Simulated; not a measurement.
# HfS2/PtS2 (heterobilayer): converging the G0W0 gap

How do accuracy and time trade against each other in G0W0 on HfS2/PtS2 (heterobilayer)?

Calculated with an electronic-structure code; G0W0 on PBE, plane waves, PAW; PAW set soft_1.

### Step 1. The structure

The cell holds 6 atoms: 1 Hf, 4 S and 1 Pt. Its edges and angles: a = 3.579 Å, b = 3.579 Å, c = 40.800 Å, α = 90.0°, β = 90.0°, γ = 120.0°. Regions: layer 1 (HfS2), 3 atoms (1 Hf and 2 S); layer 2 (PtS2), 3 atoms (1 Pt and 2 S). Vacuum lies along c.

The structure was relaxed with PBE-D3(BJ). The runs that relaxed it are not among those shown. Spin-orbit coupling is left out unless a step names it. The Coulomb interaction is cut off across the vacuum.

### Step 2. 269 empty bands, screening to 41 eV

Now the one-shot GW correction: screening in the RPA, then the self-energy of the levels asked for. This step takes PAW set soft_1 files.

Input file input.yaml:

```yaml
crystal:
  lattice:
    - [3.5785995, 0.0, 0.0]
    - [-1.78929975, 3.099158077, 0.0]
    - [0.0, 0.0, 40.8]
  atoms:
    - { symbol: Hf, position: [0.0, 0.0, 0.4280518331] }
    - { symbol: S, position: [0.3333333333, 0.6666666667, 0.4640549076] }
    - { symbol: S, position: [0.6666666667, 0.3333333333, 0.3919598128] }
    - { symbol: Pt, position: [0.6666666667, 0.3333333333, 0.5781272771] }
    - { symbol: S, position: [0.0, 0.0, 0.6080401872] }
    - { symbol: S, position: [0.3333333333, 0.6666666667, 0.5483309192] }
  periodic: [true, true, false]
kpoints:
  mp_grid: { grid: [6, 6, 1] }
hamiltonian:
  xc: pbe
  pseudopotentials: { kind: paw, paw: { folder: soft_1 } }
scf:
  occupations: { method: fixed }
gw:
  n_empty_bands: 269
  ecut_chi: 41
  qp_bands: [v2, c2]
  qp_kpoints: band_edges
  screening: { model: contour_deformation }
```

Command:

```bash
> dft run input.yaml --threads 8 --pin off --max-ram 17510MiB --backend cpu --events-out ev --progress --plain --runs-dir out
```

Numbers of over 12 decimals in the logs are rounded to 6 here.

The log of the run:

```text
Engine: dft, aarch64-unknown-linux-gnu
Pseudopotentials: kind: paw
Pseudopotential: Hf, paw, valence charge 26, recommended cutoff 420 eV (normal), soft_1/Hf.paw
Pseudopotential: S, paw, valence charge 6, recommended cutoff 420 eV (normal), soft_1/S.paw
Pseudopotential: Pt, paw, valence charge 18, recommended cutoff 420 eV (normal), soft_1/Pt.paw
Functional definition: PBE
  parameter kappa = 0.804
  parameter beta = 0.066725
  exchange = pbe_x(kappa = kappa, mu = beta*pi^2/3)
  correlation = pbe_c(beta = beta)
Crystal: 6 atoms, lattice volume = 452.498 Å³
Basis set: ecut = 420 eV, 8663 PW (Γ)
Bands: 41, of which v1, the nominal top of the filled ones, is band 34 counted from 1 (33 counted from 0)
Symmetry: 6 space group operations
Space group: P3m1 (ITA 156), of the structure as read, at distance tolerance 7.7e-5 Å
k-points: 7 of 36 (time reversal used)
Non-local potential: Hf, projectors of the file, l = 0: 3, l = 1: 2, l = 2: 2, l = 3: 3
Non-local potential: S, projectors of the file, l = 0: 2, l = 1: 2, l = 2: 1
Non-local potential: Pt, projectors of the file, l = 0: 3, l = 1: 2, l = 2: 2, l = 3: 1
PAW form: soft (Blöchl's): semilocal exchange-correlation on the pseudo side does not see the compensation charge
PAW one-centre angular grid: Hf, 590 points (default); XC on 64 Gauss nodes
PAW one-centre angular grid: S, 110 points (default); XC on 64 Gauss nodes
PAW one-centre angular grid: Pt, 590 points (default); XC on 64 Gauss nodes
Initial wavefunctions: pseudopotential atomic-orbital guess
Functional: x = pbe(κ = 0.804, μ = 0.219515), c = pbe(β = 0.066725)
SCF iter   1: F=—  HF=-31863.130875 eV  |F-HF|=—  |Δ(HF+E_count)|=         —  Δρ=4.11e-2  dr2=1.02e1  ethr=3.10e-3  ⟨swp⟩=7.6  Hψ=1578  notcnv=0  defer=31
preconditioner: auto → Resta (q_TF=auto, 1.989 Å⁻¹)  ε∞=2.5  [insulator: Δε(μ)=0.135 eV  Ē_g=10.200 eV  n_scr=24 (ndim 8)  ℏωp=12.6 eV  f_vac=0.697  ε∞_Penn≈2.5  vacuum switching on, ρ_ref=7.5e-3 e/Å³]
SCF iter   2: F=—  HF=-31861.610483 eV  |F-HF|=—  |Δ(HF+E_count)|=    1.52e0  Δρ=2.18e-2  dr2=3.67e0  ethr=3.10e-3  ⟨swp⟩=4.9  Hψ=835  notcnv=0  defer=33
SCF iter   3: F=—  HF=-31860.936120 eV  |F-HF|=—  |Δ(HF+E_count)|=   6.74e-1  Δρ=9.42e-3  dr2=2.41e-1  ethr=3.10e-3  ⟨swp⟩=3.7  Hψ=600  notcnv=0  defer=29
SCF iter   4: F=—  HF=-31860.932750 eV  |F-HF|=—  |Δ(HF+E_count)|=   3.37e-3  Δρ=3.33e-3  dr2=2.22e-1  ethr=3.54e-4  ⟨swp⟩=4.4  Hψ=698  notcnv=0  defer=35
SCF iter   5: F=—  HF=-31860.916165 eV  |F-HF|=—  |Δ(HF+E_count)|=   1.66e-2  Δρ=1.72e-3  dr2=4.62e-2  ethr=3.27e-4  ⟨swp⟩=3.9  Hψ=419  notcnv=0  defer=35
SCF iter   6: F=—  HF=-31860.915944 eV  |F-HF|=—  |Δ(HF+E_count)|=   2.21e-4  Δρ=8.95e-4  dr2=6.93e-3  ethr=6.80e-5  ⟨swp⟩=3.7  Hψ=592  notcnv=0  defer=35
SCF iter   7: F=—  HF=-31860.914890 eV  |F-HF|=—  |Δ(HF+E_count)|=   1.05e-3  Δρ=3.31e-4  dr2=5.63e-4  ethr=1.02e-5  ⟨swp⟩=3.6  Hψ=576  notcnv=0  defer=35
SCF iter   8: F=—  HF=-31860.914976 eV  |F-HF|=—  |Δ(HF+E_count)|=   8.56e-5  Δρ=1.62e-4  dr2=5.50e-4  ethr=8.28e-7  ⟨swp⟩=3.0  Hψ=639  notcnv=0  defer=35
SCF iter   9: F=—  HF=-31860.914941 eV  |F-HF|=—  |Δ(HF+E_count)|=   3.44e-5  Δρ=8.01e-5  dr2=2.76e-5  ethr=8.09e-7  ⟨swp⟩=2.7  Hψ=407  notcnv=0  defer=35
SCF iter  10: F=—  HF=-31860.914945 eV  |F-HF|=—  |Δ(HF+E_count)|=   3.22e-6  Δρ=2.61e-5  dr2=5.88e-6  ethr=4.06e-8  ⟨swp⟩=3.1  Hψ=669  notcnv=0  defer=34
SCF iter  11: F=—  HF=-31860.914945 eV  |F-HF|=—  |Δ(HF+E_count)|=   5.91e-7  Δρ=1.06e-5  dr2=6.85e-7  ethr=8.65e-9  ⟨swp⟩=3.0  Hψ=565  notcnv=0  defer=34
SCF iter  12: F=—  HF=-31860.914946 eV  |F-HF|=—  |Δ(HF+E_count)|=   7.01e-7  Δρ=1.13e-5  dr2=9.64e-7  ethr=1.01e-9  ⟨swp⟩=3.0  Hψ=660  notcnv=0  defer=34
SCF iter  13: F=-31860.914946 eV  HF=-31860.914946 eV  |F-HF|=2.68e-8  |Δ(HF+E_count)|=   1.51e-7  Δρ=2.87e-6  dr2=3.04e-8  ethr=1.47e-10  ⟨swp⟩=22.3  Hψ=2048  notcnv=0
SCF 1 converged in 13 iterations: F = -31860.914946 eV  dr2 = 3.04e-8
  greatest PAW one-centre occupation: 1.000 electrons in one spin orbital (limit 2), on the Pt atom at site 3 (counted from 0), in its partial waves of l = 0
NSCF: frozen V_eff on 7 k-points
G₀W₀ screening: q 1/7
[... further progress lines ...]
SCF converged after 13 iterations
Free energy (F): -31860.914946 eV
Harris-Foulkes:  -31860.914946 eV  (|F-HF|=2.68e-8)
Internal energy: -31860.914946 eV  (E = F + TS)
E sigma→0 (E₀):  -31860.914946 eV
Fermi energy:    -6.209555 eV
--- Per-component energies (eV) ---
  E_band       = -1595.724408
  E_kinetic    = 1422.183152
  E_local      = -260065.791540  (includes V_loc(G=0)·N_el)
  E_nonlocal   = 401.991105
  E_hartree    = 128958.507553
  E_xc         = -853.415834
  E_vxc        = -855.514996  (∫ρ·V_xc dr)
  E_paw        = -19615.376988  (= ΣΔE_a)
  E_vpaw       = -415.621705  (= ΣTr[D̂ρ^β])
  E_aug_tail   = 0.001196  (compensation charges beyond the density's cutoff)
  E_ewald      = 117890.986411
  E_smearing   = -0.000000  (= −TS)
  E_closure    = 0.000000  (closes the sum)
  Σ components = -31860.914946   (vs F -31860.914946, Δ=0.00e0)
--- Band table (eV; the first three rows and the last of 7) ---
  k-point 0: bands = [... 30 lower, -6.7359, -6.6951, -6.2096, -6.2096, -4.1740, -4.1740, -3.5131, -3.2182, ... 3 higher]
  k-point 1: bands = [... 30 lower, -6.8215, -6.6714, -6.5411, -6.2786, -4.3971, -4.3294, -3.5562, -3.3737, ... 3 higher]
  k-point 2: bands = [... 30 lower, -7.3311, -7.2596, -7.2568, -6.7520, -4.9457, -4.2511, -3.5904, -2.4201, ... 3 higher]
  k-point 6: bands = [... 30 lower, -8.2109, -8.1438, -7.1560, -7.0761, -4.2757, -4.2694, -3.3351, -2.6463, ... 3 higher]
--- G₀W₀: contour deformation, 7 samples at zero and on the imaginary axis and 1 off it, 36 q-points, 269 empty bands' worth ---
  eigenvalues of the whole cell's RPA ε∞ on this k-mesh (on a slab, of 1 + 4πα/V) = 1.2255, 4.4465, 4.4465; static W/v taken at q = 0 is 0.396129
  bands read: the sum over 303 bands ends inside a degenerate multiplet in 1 slot, whose members it reads at an even weight; the widest, k=0: bands 303 to 304 (counted from 1) at 1/2 each
  gw.qp_kpoints: band_edges: 6 of 7 stored k-points solved, in 1 pass; an edge of the gap read off the rows below is read off those points alone
    valence top: of the k-points left out ik 5 came nearest to being solved in a further pass, in band 34 (counted from 1, as in the quasiparticle table): it holds the edge there only if its correction is more favourable than any solved in that band by at least 0.543 eV; those differ by 0.253 eV
    conduction bottom: of the k-points left out ik 5 came nearest to being solved in a further pass, in band 35 (counted from 1, as in the quasiparticle table): it holds the edge there only if its correction is more favourable than any solved in that band by at least 0.855 eV; those differ by 0.147 eV
    ik  band        ε_KS         Σx   Σc(E_QP)       V_xc       Z   E_QP_lin       E_QP  E_QP is
     0    33     -6.2096   -18.6703     2.1393   -16.4082  0.7401    -6.3328    -6.3324  root
     0    34     -6.2096   -18.6703     2.1393   -16.4082  0.7401    -6.3328    -6.3324  root
     0    35     -4.1740   -10.8304    -4.2583   -15.9715  0.7416    -3.2616    -3.2912  root
     0    36     -4.1740   -10.8304    -4.2583   -15.9715  0.7416    -3.2616    -3.2912  root
     1    33     -6.5411   -20.2480     2.5856   -17.6015  0.7174    -6.6021    -6.6019  root
     1    34     -6.2786   -20.5517     2.4927   -18.0306  0.7263    -6.3070    -6.3069  root
     1    35     -4.3971   -14.7600    -2.9303   -18.5133  0.7378    -3.5507    -3.5742  root
     1    36     -4.3294   -12.0607    -3.6575   -16.5494  0.7404    -3.4731    -3.4982  root
     2    33     -7.2568   -18.8595     2.5083   -16.1369  0.7270    -7.4727    -7.4711  root
     2    34     -6.7520   -20.8297     2.7350   -18.0440  0.7153    -6.8027    -6.8026  root
     2    35     -4.9457   -10.4368    -3.6272   -14.8132  0.7480    -4.1785    -4.1965  root
     2    36     -4.2511   -16.6303    -2.7230   -20.2125  0.7286    -3.3639    -3.3919  root
     3    33     -7.4687   -18.3662     2.6546   -15.5210  0.7097    -7.6609    -7.6593  root
     3    34     -7.2659   -18.6486     2.6011   -15.7893  0.7279    -7.5262    -7.5241  root
     3    35     -5.1428   -10.4261    -3.4871   -14.6487  0.7480    -4.3906    -4.4073  root
     3    36     -3.6103   -17.6494    -3.1523   -21.7299  0.7085    -2.6342    -2.6820  root
     4    33     -6.7924   -22.0139     3.0088   -18.9133  0.7191    -6.8844    -6.8841  root
     4    34     -6.3368   -20.1181     2.4120   -17.7005  0.7229    -6.3424    -6.3424  root
     4    35     -4.3187   -15.3923    -2.8103   -19.0381  0.7315    -3.4577    -3.4831  root
     4    36     -4.3054   -16.2685    -2.8335   -19.9808  0.7309    -3.3977    -3.4266  root
     6    33     -7.1560   -25.5656     3.8087   -21.6853  0.7069    -7.2278    -7.2276  root
     6    34     -7.0761   -25.0444     3.6354   -21.3584  0.7114    -7.1268    -7.1267  root
     6    35     -4.2757   -16.1461    -2.9253   -19.9402  0.7270    -3.3778    -3.4069  root
     6    36     -4.2694   -16.1822    -2.9285   -19.9929  0.7260    -3.3567    -3.3872  root
```

Run time: 86 s. Hardware: 8 threads of Arm Neoverse V2, shared host; peak memory 5.4 GiB.

In the SCF lines HF is the Harris–Foulkes energy and dr2 the Hartree energy of the density residual, in eV; the loop may stop once dr2 is under the threshold and the program's other checks hold. Hψ counts applications of the Hamiltonian.

This step gave:

| Item | Value |
| --- | --- |
| bands summed | 303 |
| plane waves in the screening matrix | 241 |
| q-points in the mesh | 36 |
| G0W0 gap on the mesh | 1.900 eV |
| k of the valence top | 0, 0.1667, 0 |
| k of the conduction bottom | 0, -0.5, 0 |
| starting gap on the mesh | 1.067 eV |
| Z at the valence top | 0.7263 |
| Z at the conduction bottom | 0.7480 |
| least direct G0W0 gap on the computed points | 2.606 eV |

The gap on the mesh goes from 1.07 eV to 1.90 eV, a correction of +0.83 eV, though a band edge has moved to another state.

### Step 3. 667 empty bands, screening to 75 eV

Another rung: the empty bands reach about as high as the screening cutoff, so the two stay in balance.

Edit input.yaml of step 2 so:

```diff
@@ -20,5 +20,6 @@
   occupations: { method: fixed }
+  convergence: { dr2_threshold: 1.0e-10 }
 gw:
-  n_empty_bands: 269
-  ecut_chi: 41
+  n_empty_bands: 667
+  ecut_chi: 75.0
   qp_bands: [v2, c2]
```

The log of the run:

```text
[...]
Crystal: 6 atoms, lattice volume = 452.498 Å³
Basis set: ecut = 420 eV, 8663 PW (Γ)
Bands: 41, of which v1, the nominal top of the filled ones, is band 34 counted from 1 (33 counted from 0)
[... 1 set-up line left out ...]
[...]
k-points: 7 of 36 (time reversal used)
[...]
SCF iter   1: F=—  HF=-31863.130875 eV  |F-HF|=—  |Δ(HF+E_count)|=         —  Δρ=4.11e-2  dr2=1.02e1  ethr=3.10e-3  ⟨swp⟩=7.6  Hψ=1578  notcnv=0  defer=31
[...]
SCF iter  19: F=-31860.914946 eV  HF=-31860.914946 eV  |F-HF|=2.55e-10  |Δ(HF+E_count)|=  6.18e-11  Δρ=2.82e-8  dr2=1.09e-11  ethr=1.00e-12  ⟨swp⟩=23.3  Hψ=1866  notcnv=0
SCF 1 converged in 19 iterations: F = -31860.914946 eV  dr2 = 1.09e-11
[...]
NSCF: frozen V_eff on 7 k-points
G₀W₀ screening: q 1/7
[... further progress lines ...]
SCF converged after 19 iterations
Free energy (F): -31860.914946 eV
[...]
Internal energy: -31860.914946 eV  (E = F + TS)
E sigma→0 (E₀):  -31860.914946 eV
Fermi energy:    -6.209550 eV
[...]
--- Band table (eV; the first three rows and the last of 7) ---
  k-point 0: bands = [... 30 lower, -6.7360, -6.6951, -6.2095, -6.2095, -4.1740, -4.1740, -3.5132, -3.2182, ... 3 higher]
  k-point 1: bands = [... 30 lower, -6.8215, -6.6714, -6.5411, -6.2786, -4.3971, -4.3294, -3.5562, -3.3737, ... 3 higher]
  k-point 2: bands = [... 30 lower, -7.3311, -7.2596, -7.2568, -6.7520, -4.9457, -4.2511, -3.5904, -2.4201, ... 3 higher]
  k-point 6: bands = [... 30 lower, -8.2109, -8.1438, -7.1560, -7.0761, -4.2757, -4.2694, -3.3351, -2.6463, ... 3 higher]
[...]
0    33     -6.2095   -18.6703     1.8410   -16.4081  0.7323    -6.6356    -6.6307  root
     0    34     -6.2095   -18.6703     1.8410   -16.4081  0.7323    -6.6356    -6.6307  root
     0    35     -4.1740   -10.8304    -4.5000   -15.9716  0.7365    -3.5185    -3.5329  root
     0    36     -4.1740   -10.8304    -4.5000   -15.9716  0.7365    -3.5185    -3.5329  root
     1    33     -6.5411   -20.2479     2.3155   -17.6014  0.7107    -6.8758    -6.8721  root
     1    34     -6.2786   -20.5519     2.2069   -18.0307  0.7189    -6.5958    -6.5929  root
     1    35     -4.3971   -14.7600    -3.1755   -18.5133  0.7321    -3.8089    -3.8194  root
     1    36     -4.3294   -12.0607    -3.8954   -16.5495  0.7351    -3.7243    -3.7362  root
[...]
6    33     -7.1560   -25.5657     3.5586   -21.6853  0.7012    -7.4820    -7.4776  root
     6    34     -7.0761   -25.0445     3.3784   -21.3584  0.7052    -7.3874    -7.3837  root
     6    35     -4.2757   -16.1461    -3.1830   -19.9402  0.7207    -3.6517    -3.6646  root
     6    36     -4.2694   -16.1822    -3.1863   -19.9930  0.7198    -3.6314    -3.6449  root
```

Elapsed: 8.7 min, on 8 threads; peak memory 13 GiB.

This step gave:

- bands summed: 701
- plane waves in the screening matrix: 711
- q-points in the mesh: 36
- G0W0 gap on the mesh: 1.967 eV
- k of the valence top: 0, 0.1667, 0
- k of the conduction bottom: 0, -0.5, 0
- starting gap on the mesh: 1.067 eV
- Z at the valence top: 0.7189
- Z at the conduction bottom: 0.7429
- least direct G0W0 gap on the computed points: 2.657 eV

Against the run with 6×6×1 mesh, 269 empty bands, screening to 41 eV, PAW set soft_1 files, the gap moves by +0.07 eV.

### Step 4. The runs together

Times are wall times on 8 threads of Arm Neoverse V2, shared host, good to a factor of about two.

```tsv
mesh	files	frequency	bands summed	cutoff (eV)	start (eV)	G0W0 (eV)	time	host memory (GiB)
6×6×1	PAW set soft_1	contour deformation	303	41	1.067	1.900	86 s	5.4
6×6×1	PAW set soft_1	contour deformation	701	75	1.067	1.967	8.7 min	13
```

How the two edges are built up, in eV (the quasiparticle level is the starting level plus Σx plus Σc less Vxc):

```tsv
run	edge	start	Σx	Σc	Vxc	Z	QP
303 bands	valence top	-6.28	-20.55	2.49	-18.03	0.73	-6.31
303 bands	conduction bottom	-5.14	-10.43	-3.49	-14.65	0.75	-4.41
701 bands	valence top	-6.28	-20.55	2.21	-18.03	0.72	-6.59
701 bands	conduction bottom	-5.14	-10.43	-3.71	-14.65	0.74	-4.63
```

 Where G0W0 reorders the edges (303 bands and 701 bands), the two states listed lie further apart at the start than the starting gap.

### Step 5. What came out

| Quantity | Value |
| --- | --- |
| 303 bands, 41 eV | 1.900 eV |
| 701 bands, 75 eV | 1.967 eV |
| estimated limit in bands and cutoff | 2.02 eV |
| mesh and start | 6×6×1, PBE |

A line in one over the bands through the two rungs gives 2.02 eV, +0.05 eV from the top rung; with two points alone it is an unchecked estimate. The rungs stand 0.12 eV (303 bands) and 0.05 eV (701 bands) from it. From 303 to 701 bands the gap moves by +0.07 eV while the time grows 6.0-fold. Σc changes by −0.29 eV at the valence top and −0.22 eV at the conduction bottom, so the levels themselves move more than the gap between them. The mesh in the plane is coarse for a sheet; gap and any exciton binding can still move on denser ones. The runs have no spin polarisation. For a closed low-spin shell that is the natural state; where a d or f shell is open it is a constraint, and the gap is then not the crystal's own. With d states at the gap, one-shot GW leans hard on its start. The many-body steps are scalar-relativistic: spin-orbit coupling is not in them.

[Paths, hosts, dates, memory and timing lines, banners, echoed tables and standing remarks are left out of the program output.]

[Logs are printed without paths, hosts, clocks, repeated set-up lines and the standing remarks that a program may print on its own settings, such as how far it seeks lower states.]

[Runs of the session that timed out or met a known fault of the program may be left out.]

[Cells called generated may have been cut or substituted from an entry of the Crystallography Open Database or the Materials Project.]

[Hosts, paths, dates, database ids (printed as entryN), source tags and the programs' standing remarks are cut or masked in the printed files.]
